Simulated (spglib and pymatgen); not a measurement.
Simulated powder pattern, Cu Kα1, λ = 1.54056 Å (kinematic, ideal powder, no thermal factors, no anomalous dispersion; the 14 strongest lines at most, above 1 %, up to 2θ = 90°):

```
2θ (°)  I/Imax (%)
------  ----------
11.57          8.0
14.21           21
21.76           16
28.60          9.0
28.65          100
29.18           48
35.20           29
39.26           19
40.47           37
49.66           20
51.00          9.8
53.74           15
54.69           29
59.21           12
```

Question: Which structure gives this pattern?
A) Rb2As3, Fmmm (No. 69), a = 9.1712 Å, b = 10.1904 Å, c = 15.2886 Å, α = β = γ = 90.00°
B) RbBr, Fm-3m (No. 225), a = b = c = 6.9119 Å, α = β = γ = 90.00°
C) Rb3As, P6₃/mmc (No. 194), a = b = 6.0809 Å, c = 10.7327 Å, α = β = 90.00°, γ = 120.00°
D) RbBr, Pm-3m (No. 221), a = b = c = 4.1261 Å, α = β = γ = 90.00°

Answer: A, Rb2As3, Fmmm (No. 69), a = 9.1712 Å, b = 10.1904 Å, c = 15.2886 Å, α = β = γ = 90.00°

Other candidates: Rb3As, DFT-relaxed, Materials Project mp-7898; RbBr, DFT-relaxed, Materials Project mp-22867; RbBr, DFT-relaxed, Materials Project mp-23303.

Structure: Materials Project mp-15556, relaxed with DFT. Analysis: spglib and pymatgen, 0.01 Å.
